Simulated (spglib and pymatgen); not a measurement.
## La3(CrN3)2: one structure

```
La3(CrN3)2
1.0
   -1.92538     1.92538    10.02160
    1.92538    -1.92538    10.02160
    1.92538     1.92538   -10.02160
La Cr N
3 2 6
Direct
  0.17984   0.17984   0.00000
  0.82016   0.82016   0.00000
  0.00000   0.00000   0.00000
  0.60215   0.60215   0.00000
  0.39785   0.39785   0.00000
  0.69374   0.69374   0.00000
  0.30626   0.30626   0.00000
  0.58642   0.08642   0.50000
  0.41358   0.91358   0.50000
  0.08642   0.58642   0.50000
  0.91358   0.41358   0.50000
```

Q: Compute the reciprocal basis b1, b2, b3 (a_i·b_j = 2π δ_ij).

A: rows in 1/Å:
```
0.0000  1.6317  0.3135
1.6317  0.0000  0.3135
1.6317  1.6317  0.0000
```

Zone volume 1.669 Å⁻³.

Q: Reduce the Γ-centred 16×16×16 Monkhorst–Pack mesh by symmetry and time reversal: how many points are left?

A: 349 of 4096.

Coordinates from mp-569565 of the Materials Project (computed, not measured). Worked out with spglib and pymatgen to 0.01 Å.
